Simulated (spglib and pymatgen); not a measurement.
**HoInIr: one structure**

Data:

```cif
data_Ho3In3Ir3
_chemical_formula_sum 'Ho3 In3 Ir3'
_space_group_name_H-M_alt 'P 1'
_space_group_IT_number 1
_cell_length_a 7.42446
_cell_length_b 7.42446
_cell_length_c 3.95577
_cell_angle_alpha 90.000
_cell_angle_beta 90.000
_cell_angle_gamma 120.000
loop_
_space_group_symop_operation_xyz
  'x, y, z'
loop_
_atom_site_label
_atom_site_type_symbol
_atom_site_fract_x
_atom_site_fract_y
_atom_site_fract_z
_atom_site_occupancy
Ho1 Ho 0.59455 0.59455 0.00000 1
Ho2 Ho 0.00000 0.40545 0.00000 1
Ho3 Ho 0.40545 0.00000 0.00000 1
In1 In 0.00000 0.74361 0.50000 1
In2 In 0.74361 0.00000 0.50000 1
In3 In 0.25639 0.25639 0.50000 1
Ir1 Ir 0.00000 0.00000 0.00000 1
Ir2 Ir 0.66667 0.33333 0.50000 1
Ir3 Ir 0.33333 0.66667 0.50000 1
```

Task: Reduce this cell to its standard setting and name the space group.

Result: Hexagonal, point group -6m2, Pearson symbol hP9; the primitive cell holds 9 atoms. Sites, in one of the equivalent choices of origin:

Space group P-62m (No. 189); a = b = 7.4245 Å, c = 3.9558 Å, α = β = 90.00°, γ = 120.00°

| atom | site | symmetry | x | y | z |
|---|---|---|---|---|---|
| Ho | 3f | m2m | 0.0000 | 0.4054 | 0.0000 |
| In | 3g | m2m | 0.2564 | 0.2564 | 0.5000 |
| Ir | 1a | -62m | 0.0000 | 0.0000 | 0.0000 |
| Ir | 2d | -6.. | 0.3333 | 0.6667 | 0.5000 |

Structure: Materials Project mp-13525, relaxed with DFT. Analysis: spglib and pymatgen, 0.01 Å.
